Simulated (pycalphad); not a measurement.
All values are pycalphad results on the COST 507 light-alloy database (1999) (1 atm), not direct measurements. The data set is of 1999 and partly superseded. Phase fractions are per mole of atoms.

**Question.** Give the equilibrium state of Al-85.48W (wt.%) at 1677 °C.

**Answer.** LIQUID, fraction 0.669, with 68.9 W wt.%; BCC_A2, fraction 0.331, with 98.5 W wt.%.

**Question.** Give the equilibrium state of Al-85.48W (wt.%) at 1477 °C.

**Answer.** 
```
T = 1750.00 K, P = 101325 Pa, N = 1 mol of atoms
G = -104805 J/mol, H = 45436 J/mol, S = 85.85 J/(mol K)  (SER reference)
chemical potentials (J/mol): Al -108149, W -100934
phase             fraction      x(Al)       x(W)
AL2W                0.7618     0.6667     0.3333
BCC_A2              0.2382     0.1201     0.8799
```

Database names, with the compositions (at.%) that they take in these runs: AL2W: Al 67 W 33. BCC_A2 is bcc.
